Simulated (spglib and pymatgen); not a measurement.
## Zn(AgI2)2: one structure

Space group Pmn2₁ (No. 31); a = 9.0854 Å, b = 7.6739 Å, c = 7.3425 Å, α = β = γ = 90.00°

```json
[
 {"atom": "Zn", "site": "2a", "symmetry": "m..", "x": "0.0000", "y": "0.3285", "z": "0.8763"},
 {"atom": "Ag", "site": "4b", "symmetry": "1", "x": "0.2535", "y": "0.1756", "z": "0.3728"},
 {"atom": "I", "site": "2a", "symmetry": "m..", "x": "0.0000", "y": "0.6439", "z": "0.0179"},
 {"atom": "I", "site": "2a", "symmetry": "m..", "x": "0.0000", "y": "0.3437", "z": "0.5193"},
 {"atom": "I", "site": "4b", "symmetry": "1", "x": "0.2446", "y": "0.1794", "z": "0.9867"}
]
```

Compute the powder pattern for Ag Kα radiation (λ = 0.560885 Å).

Simulated powder pattern, Ag Kα, λ = 0.560885 Å (kinematic, ideal powder, no thermal factors, no anomalous dispersion; the 30 strongest lines at most, above 1 %, up to 2θ = 30°):

```
2θ (°)  d (Å)  I/Imax (%)          hkl
------  -----  ----------  -----------
5.63    5.711          11        (101)
6.06    5.305          11        (011)
7.08    4.543          11        (200)
8.23    3.909          97        (210)
8.38    3.837          51        (020)
8.76    3.671          86        (002)
9.32    3.451          90        (211)
9.46    3.401          46        (021)
11.27   2.855          19        (202)
12.03   2.676          37        (212)
12.14   2.653          21        (022)
14.18   2.271          51        (400)
14.46   2.229          91        (230)
15.54   2.074         100        (213)
15.62   2.063          47        (023)
16.50   1.955          18  (420)+(330)
16.70   1.932          32        (402)
16.93   1.905          58        (232)
17.08   1.889          21  (421)+(331)
18.71   1.725          13  (422)+(332)
21.16   1.527          40  (423)+(333)
21.41   1.510          18        (043)
23.54   1.375          25        (215)
23.60   1.371          11        (025)
24.86   1.303          18        (630)
25.52   1.270          23        (613)
25.77   1.257          20        (443)
25.93   1.250          17        (253)
26.40   1.228          15        (632)
27.64   1.174          14  (425)+(335)
```

Structure: Materials Project mp-1104888, relaxed with DFT. By spglib and pymatgen, symprec 0.01 Å.
